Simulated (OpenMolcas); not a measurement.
System: [Ir(NH3)6]3+, a model complex in vacuum: octahedral, Ir–NH3 2.06 Å; shape imposed, not necessarily the one it adopts.

```xyz
25

Ir     0.0000     0.0000     0.0000
N      2.0640     0.0000     0.0000
H      2.4625     0.9389     0.0000
H      2.4625    -0.4695     0.8131
H      2.4625    -0.4694    -0.8131
N     -2.0640     0.0000     0.0000
H     -2.4625     0.9389     0.0000
H     -2.4625    -0.4695    -0.8131
H     -2.4625    -0.4694     0.8131
N      0.0000     2.0640     0.0000
H      0.0000     2.4625     0.9389
H      0.8131     2.4625    -0.4695
H     -0.8131     2.4625    -0.4694
N      0.0000    -2.0640     0.0000
H      0.0000    -2.4625     0.9389
H     -0.8131    -2.4625    -0.4695
H      0.8131    -2.4625    -0.4694
N      0.0000     0.0000     2.0640
H      0.9389     0.0000     2.4625
H     -0.4695     0.8131     2.4625
H     -0.4694    -0.8131     2.4625
N      0.0000     0.0000    -2.0640
H      0.9389     0.0000    -2.4625
H     -0.4695    -0.8131    -2.4625
H     -0.4694     0.8131    -2.4625
```

Total charge +3.

**Question.** Write the OpenMolcas input for a CASSCF on the 5d orbitals of Ir, averaged over all states of the highest spin that this space holds, in ANO-R1 with RICD, no symmetry, and integrals for a later spin-orbit step. Starting orbitals come from a file.

**Answer.** Ir3+ has 6 active electrons in 5 orbitals; the highest spin is the quintet, with 5 states.

```
&GATEWAY
Coord
25
Angstrom
Ir     0.000000     0.000000     0.000000
N      2.064000     0.000000     0.000000
H      2.462550     0.938910     0.000000
H      2.462550    -0.469460     0.813120
H      2.462550    -0.469450    -0.813130
N     -2.064000     0.000000     0.000000
H     -2.462550     0.938910     0.000000
H     -2.462550    -0.469460    -0.813120
H     -2.462550    -0.469450     0.813130
N      0.000000     2.064000     0.000000
H      0.000000     2.462550     0.938910
H      0.813120     2.462550    -0.469460
H     -0.813130     2.462550    -0.469450
N      0.000000    -2.064000     0.000000
H      0.000000    -2.462550     0.938910
H     -0.813120    -2.462550    -0.469460
H      0.813130    -2.462550    -0.469450
N      0.000000     0.000000     2.064000
H      0.938910     0.000000     2.462550
H     -0.469460     0.813120     2.462550
H     -0.469450    -0.813130     2.462550
N      0.000000     0.000000    -2.064000
H      0.938910     0.000000    -2.462550
H     -0.469460    -0.813120    -2.462550
H     -0.469450     0.813130    -2.462550
Basis = ANO-R1
Group = NoSym
NoMove
RICD
AMFI
AngMom = 0.0 0.0 0.0
&SEWARD
* start.h5: active orbitals start as Ir1 5d, inactive ones as the lowest guess orbitals orthogonal to them
&RASSCF
FileOrb = start.h5
Spin = 5
NActEl = 6 0 0
Inactive = 64
RAS2 = 5
CIRoot = 5 5 1
Iter = 200 100
OrbListing = nothing
PrWf = 0.1
```

This input converged in 12 iterations.
